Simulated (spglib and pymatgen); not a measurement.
Space group Pnma (No. 62); a = 7.3734 Å, b = 7.0816 Å, c = 5.5888 Å, α = 90.00°, β = 90.00°, γ = 90.00°

| atom | site | symmetry | x | y | z |
|---|---|---|---|---|---|
| Tb | 4c | .m. | 0.0309 | 0.2500 | 0.6454 |
| Ga | 4c | .m. | 0.3836 | 0.2500 | 0.3553 |
| Pd | 8d | 1 | 0.1823 | 0.0516 | 0.0884 |

Q: Generate every atomic position in the conventional cell.

A: 16 atoms, in fractional coordinates:

```json
[
 {"atom": "Tb", "x": "0.0309", "y": "0.2500", "z": "0.6454"},
 {"atom": "Tb", "x": "0.4691", "y": "0.7500", "z": "0.1454"},
 {"atom": "Tb", "x": "0.5309", "y": "0.2500", "z": "0.8546"},
 {"atom": "Tb", "x": "0.9691", "y": "0.7500", "z": "0.3546"},
 {"atom": "Ga", "x": "0.1164", "y": "0.7500", "z": "0.8553"},
 {"atom": "Ga", "x": "0.3836", "y": "0.2500", "z": "0.3553"},
 {"atom": "Ga", "x": "0.6164", "y": "0.7500", "z": "0.6447"},
 {"atom": "Ga", "x": "0.8836", "y": "0.2500", "z": "0.1447"},
 {"atom": "Pd", "x": "0.1823", "y": "0.0516", "z": "0.0884"},
 {"atom": "Pd", "x": "0.1823", "y": "0.4484", "z": "0.0884"},
 {"atom": "Pd", "x": "0.3177", "y": "0.5516", "z": "0.5884"},
 {"atom": "Pd", "x": "0.3177", "y": "0.9484", "z": "0.5884"},
 {"atom": "Pd", "x": "0.6823", "y": "0.0516", "z": "0.4116"},
 {"atom": "Pd", "x": "0.6823", "y": "0.4484", "z": "0.4116"},
 {"atom": "Pd", "x": "0.8177", "y": "0.5516", "z": "0.9116"},
 {"atom": "Pd", "x": "0.8177", "y": "0.9484", "z": "0.9116"}
]
```

Coordinates from mp-1188749 of the Materials Project (computed, not measured). (spglib and pymatgen; tolerance 0.01 Å.)
